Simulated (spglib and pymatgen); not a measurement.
Space group Cm (No. 8); a = 10.318 Å, b = 3.667 Å, c = 8.435 Å, α = 90.00°, β = 119.71°, γ = 90.00°

| atom | site | symmetry | x | y | z |
|---|---|---|---|---|---|
| Hf | 2a | m | 0.1514 | 0.0000 | 0.1908 |
| Sb | 2a | m | 0.3590 | 0.5000 | 0.4769 |
| Sb | 2a | m | 0.1565 | 0.0000 | 0.5462 |
| Sb | 2a | m | 0.3957 | 0.0000 | 0.0942 |
| Sb | 2a | m | 0.0910 | 0.5000 | 0.8839 |
| Mo | 2a | m | 0.3475 | 0.5000 | 0.8081 |

Task: Describe the stacking of atomic layers parallel to (110) and the surface mesh of an ideal cut.

Result: Surface mesh 5.475 Å × 7.615 Å, angle 101.6°, area 40.84 Å². The stacking repeats (up to a lateral shift) every 3.394 Å. Layers (atoms within 0.1 Å grouped), per mesh:

```json
[
 {"layer": "1", "height (Å)": "0.01", "atoms": "Hf Sb", "gap to next (Å)": "0.82"},
 {"layer": "2", "height (Å)": "0.83", "atoms": "Sb", "gap to next (Å)": "0.66"},
 {"layer": "3", "height (Å)": "1.49", "atoms": "Sb", "gap to next (Å)": "0.89"},
 {"layer": "4", "height (Å)": "2.38", "atoms": "Mo Sb", "gap to next (Å)": "1.02"}
]
```

Structure: Materials Project mp-1224358, relaxed with DFT. Worked out with spglib and pymatgen to 0.01 Å.
